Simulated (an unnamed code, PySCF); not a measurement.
NaH, SMILES [NaH]. Atoms are numbered in the order given.

```xyz
2

Na     0.0000     0.0000    -0.2845
H      0.0000     0.0000     1.5885
```

Geometry optimised at B3LYP-D3(BJ)/def2-TZVPD.

Two levels are set side by side: PBE-D3(BJ)/def2-TZVPD (unnamed code) and B3LYP-D3(BJ)/def2-TZVPD (unnamed code). Each level has its own optimised geometry; the coordinates shown are those of the second. Frequencies come from the Hessian of PySCF at each geometry. Differences are taken from unrounded values.

| quantity | B3LYP-D3(BJ) | PBE-D3(BJ) | PBE-D3(BJ) minus B3LYP-D3(BJ) |
|---|---|---|---|
| bond Na1–H2 (Å) | 1.873 | 1.887 | 0.014 |
| highest harmonic wavenumber (cm⁻¹) | 1181 | 1142 | -39 |
| mean harmonic wavenumber (cm⁻¹) | 1181 | 1142 | -39 |
| zero-point energy (kcal/mol) | 1.69 | 1.63 | -0.06 |
